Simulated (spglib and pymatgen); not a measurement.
# PmBi3: a form to analyse

An unreduced description of a crystal follows.

```xyz
4
Lattice="-3.7400 -2.7734 0.2626 3.4295 -5.5036 -9.2820 4.7853 -2.8583 -3.4433" Properties=species:S:1:pos:R:3 pbc="T T T"
Bi     3.7702    -5.4106    -8.5400
Bi    -0.6719    -2.6696    -1.4473
Bi     2.0554    -2.6588    -3.8990
Pm     1.0428    -5.4214    -6.0882
```

Q: Reduce this cell to its standard setting and name the space group.

A: Tetragonal, point group 4/mmm, Pearson symbol tI8; the primitive cell holds 4 atoms. Sites, in one of the equivalent choices of origin:

Space group I4/mmm (No. 139); a = 4.663 Å, b = 4.663 Å, c = 11.323 Å, α = 90.00°, β = 90.00°, γ = 90.00°

| atom | site | symmetry | x | y | z |
|---|---|---|---|---|---|
| Pm | 2a | 4/mmm | 0.0000 | 0.0000 | 0.0000 |
| Bi | 4d | -4m2 | 0.0000 | 0.5000 | 0.2500 |
| Bi | 2b | 4/mmm | 0.0000 | 0.0000 | 0.5000 |

Coordinates from mp-973767 of the Materials Project (computed, not measured). By spglib and pymatgen, symprec 0.01 Å.
